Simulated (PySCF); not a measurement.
Gas-phase reaction: AlH₃ + 2 Cl₂ = AlHCl₂ + 2 HCl

Method: PySCF energies plus ideal-gas RRHO corrections (1 bar). † marks an energy on the PBE0/def2-TZVP geometry and frequencies; other levels use their own. CCSD(T) freezes the core. 6-31G* has spherical d functions here. All species are closed-shell singlets. B3LYP is the form with VWN-RPA correlation. AlH₃, AlHCl₂: computed as isolated molecules; such fragments, hydroxides, amides, oligomers or adducts are transient or little studied in the gas. CCSD(T) isn't extrapolated to the basis-set limit.

| level | ΔH°(298 K), kJ |
|---|---|
| B3LYP/6-31G* | ___ |
| CCSD(T)/def2-TZVPP† | -684 |
| HF/def2-TZVP† | -698 |
| M06-2X/def2-TZVP† | -672 |
| PBE/def2-TZVP† | -629 |
| PBE0/def2-QZVP† | -660 |
| PBE0/def2-SVP† | -696 |
| r2SCAN/def2-TZVP† | ___ |
| LDA/def2-TZVP† | ___ |
| ωB97M-V/def2-TZVP† | ___ |

Question: What belongs in the gaps?

Answer: 
- B3LYP/6-31G*, ΔH°(298 K), kJ: -646
- r2SCAN/def2-TZVP†, ΔH°(298 K), kJ: -676
- LDA/def2-TZVP†, ΔH°(298 K), kJ: -642
- ωB97M-V/def2-TZVP†, ΔH°(298 K), kJ: -662
